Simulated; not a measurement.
Subject: the energy of the reaction as written. Reaction: 2 cell B + 1/2 N2 (gas) → cell A. Negative: the products are lower in energy.

Cell A: a slab of TiN (rock salt, Fm-3m) cut along (100), 21 atoms, square cell of 4.25 Å (18.0 Å²), symmetry P4mm within 0.02 Å, 9.7 Å thick under 16 Å of vacuum, in-plane vectors held at the crystal's; planes from bottom to top: Ti2N2 × 5 | N, its two faces unlike (dipole correction applied); added, foreign or displaced atoms, above the top plane: N bound to 1 N at 1.35 Å; partly filled levels (a metallic host or states in the gap) with PBE; spin state with PBE: no moments, k-point mesh 7×7×1.
```
CELL_PARAMETERS angstrom
      4.24687     0.00000     0.00000
      0.00000     4.24687     0.00000
      0.00000     0.00000    25.59553
ATOMIC_POSITIONS crystal
  N  0.00000 0.50000 0.31019
  Ti 0.00000 0.00000 0.31751
  Ti 0.50000 0.50000 0.31751
  N  0.50000 0.00000 0.31084
  Ti 0.00000 0.50000 0.39655
  N  0.00000 0.00000 0.39465
  Ti 0.50000 0.00000 0.39680
  N  0.50000 0.50000 0.39465
  N  0.00000 0.50000 0.47924
  Ti 0.00000 0.00000 0.47687
  Ti 0.50000 0.50000 0.47687
  N  0.50000 0.00000 0.47884
  Ti 0.00000 0.50000 0.55892
  N  0.00000 0.00000 0.56238
  Ti 0.50000 0.00000 0.56180
  N  0.50000 0.50000 0.56238
  N  0.00000 0.50000 0.63556
  Ti 0.00000 0.00000 0.64542
  Ti 0.50000 0.50000 0.64542
  N  0.50000 0.00000 0.64615
  N  0.00000 0.50000 0.68841
```

Cell B: a slab of TiN (rock salt, Fm-3m) cut along (100), 10 atoms, square cell of 3.00 Å (9.0 Å²), symmetry P4/mmm within 0.02 Å, 8.6 Å thick under 16 Å of vacuum, in-plane vectors held at the crystal's; planes from bottom to top: TiN × 5; all atoms within 0.5 Å of the crystal's sites, in a cell too small to show a reconstruction; partly filled levels (a metallic host or states in the gap) with PBE; spin state with PBE: no moments, k-point mesh 10×10×1.
```yaml
crystal:
  lattice:
    - [3.00299, 0.00000, 0.00000]
    - [0.00000, 3.00299, 0.00000]
    - [0.00000, 0.00000, 24.49374]
  atoms:
    - { symbol: Ti, position: [0.00000, 0.00000, 0.33131] }
    - { symbol: N, position: [0.50000, 0.50000, 0.32400] }
    - { symbol: N, position: [0.00000, 0.00000, 0.41328] }
    - { symbol: Ti, position: [0.50000, 0.50000, 0.41311] }
    - { symbol: Ti, position: [0.00000, 0.00000, 0.50000] }
    - { symbol: N, position: [0.50000, 0.50000, 0.50000] }
    - { symbol: N, position: [0.00000, 0.00000, 0.58672] }
    - { symbol: Ti, position: [0.50000, 0.50000, 0.58689] }
    - { symbol: Ti, position: [0.00000, 0.00000, 0.66869] }
    - { symbol: N, position: [0.50000, 0.50000, 0.67600] }
```

Reference: an isolated N2 molecule (singlet) in a box of 11 × 11 × 13 Å.

Computed with an electronic-structure code (plane waves, PAW), its PAW set soft_1, cutoff 420 eV, 500 eV for r2SCAN. The structures are at rest with PBE, within the held lattices; other levels are single points on them. Neutral cells; Fermi-Dirac smearing of at most 0.05 eV in the solids, energies taken to zero width. The lattices are those relaxed with PBE, so at other levels the solids can be strained, which adds to the spread. Larger cells are relaxed from a start prepared with the learned potential CHGNet till forces fall under 0.03 eV/Å, which some starts already meet. A dispersion term (D3(BJ), or D4 for r2SCAN) was computed beside these levels and is taken off wherever the name lacks it. Space groups of crystals are read within 0.01 Å. Static lattices, no vibrational contributions. No structure search was made; lower ones may exist. No correction for cell size. Cell A has symmetry P4mm within 0.02 Å and got no random move, so less symmetric positions, which may lie lower, weren't tried.

Task: Predict the value from r2SCAN.

Result: 1.42 eV, for 2 cell B + 1/2 N2 (gas) → cell A.

Task: What do the other levels give, and how wide is the spread?

Result: 
```json
[
 {"Functional": "PBE", "value (eV)": "1.55", "less r2SCAN": "0.13"}
]
```

The levels shown span 0.13 eV, from r2SCAN (1.42) to PBE (1.55).

The program is a first-principles code.
